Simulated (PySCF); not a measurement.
Gas-phase reaction: 2 B3O3H3 + 6 F2 ⇌ 3 BF3.H2O + B3O3F3

Method: PySCF energies plus ideal-gas RRHO corrections (1 bar). † marks an energy on the PBE0/def2-TZVP geometry and frequencies. MP2 freezes the core. All species are closed-shell singlets. Adducts (BF3.H2O) have no counterpoise correction, and HF, PBE, BLYP, B3LYP and PBE0 lack dispersion. BF3.H2O: computed as isolated molecules; such fragments, hydroxides, amides, oligomers or adducts are transient or little studied in the gas. MP2 isn't extrapolated to the basis-set limit.

| level | ΔH°(298 K), kJ |
|---|---|
| BLYP/def2-TZVP† | … |
| HF/def2-TZVP† | … |
| MP2/def2-TZVPP† | -4450 |
| PBE/def2-TZVP† | -4025 |
| PBE0/def2-SVP† | … |
| r2SCAN/def2-TZVP† | -4237 |

Q: What belongs in the gaps?

A: 
- BLYP/def2-TZVP†, ΔH°(298 K), kJ: -3952
- HF/def2-TZVP†, ΔH°(298 K), kJ: -4503
- PBE0/def2-SVP†, ΔH°(298 K), kJ: -4324
